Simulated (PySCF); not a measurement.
Gas-phase reaction: CHCl2 + 3 CH → 2 CCl + C2H4

Method: PySCF energies (xtb for GFN2) plus ideal-gas RRHO corrections (1 bar). † marks an energy on the PBE0/def2-TZVP geometry and frequencies; other levels use their own. 6-31G* has spherical d functions here. Open shells (unrestricted): CHCl2 (multiplicity 2), CH (multiplicity 2), CCl (multiplicity 2); the rest are closed-shell singlets. GFN2 has no spin-polarisation term. Spin-orbit splitting is ignored; it lowers the true energy and changes the entropy of CH, CCl. B3LYP is the form with VWN-RPA correlation. CHCl2: computed as isolated molecules; such fragments, hydroxides, amides, oligomers or adducts are transient or little studied in the gas. Warning, spin contamination: CH (B3LYP/def2-TZVP†, BLYP/def2-TZVP†, M06-2X/def2-TZVP†, PBE0/def2-SVP†, PBE0/def2-TZVP, r2SCAN/def2-TZVP†, LDA/def2-TZVP†, ωB97M-V/def2-TZVP†).

```json
[
 {"level": "B3LYP/6-31G*", "ΔH°(298 K), kJ": "-952"},
 {"level": "B3LYP/def2-TZVP†", "ΔH°(298 K), kJ": "-953"},
 {"level": "BLYP/def2-TZVP†", "ΔH°(298 K), kJ": "[?]"},
 {"level": "GFN2-xTB", "ΔH°(298 K), kJ": "-1137"},
 {"level": "M06-2X/def2-TZVP†", "ΔH°(298 K), kJ": "-957"},
 {"level": "PBE0/def2-SVP†", "ΔH°(298 K), kJ": "-978"},
 {"level": "PBE0/def2-TZVP", "ΔH°(298 K), kJ": "-972"},
 {"level": "r2SCAN/def2-TZVP†", "ΔH°(298 K), kJ": "[?]"},
 {"level": "LDA/def2-TZVP†", "ΔH°(298 K), kJ": "[?]"},
 {"level": "ωB97M-V/def2-TZVP†", "ΔH°(298 K), kJ": "[?]"}
]
```

Complete the blanks.


- BLYP/def2-TZVP†, ΔH°(298 K), kJ: -972
- r2SCAN/def2-TZVP†, ΔH°(298 K), kJ: -967
- LDA/def2-TZVP†, ΔH°(298 K), kJ: -1132
- ωB97M-V/def2-TZVP†, ΔH°(298 K), kJ: -958
